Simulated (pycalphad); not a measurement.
Source of the numbers: pycalphad with the COST 507 light-alloy database (1999); pressure 1 atm. These are 1990s assessments: newer ones move some temperatures and phases. Amounts are mole fractions of atoms.

Task: Give the equilibrium state of Al-51.4Ta (at.%) at 1250 K.

Result: SIGMA, fraction 0.622, with 58.3 Ta at.%; AL3TA2_L, fraction 0.378, with 40.0 Ta at.%.

Task: Give the equilibrium state of Al-51.4Ta (at.%) at 1625 K.

Result: SIGMA, fraction 0.651, with 57.5 Ta at.%; AL3TA2_H, fraction 0.349, with 40.0 Ta at.%.

Database names, with the compositions (at.%) that they take in these runs: SIGMA: Ta 57-63 Al 37-43; AL3TA2_H: Al 60 Ta 40; AL3TA2_L: Al 60 Ta 40.
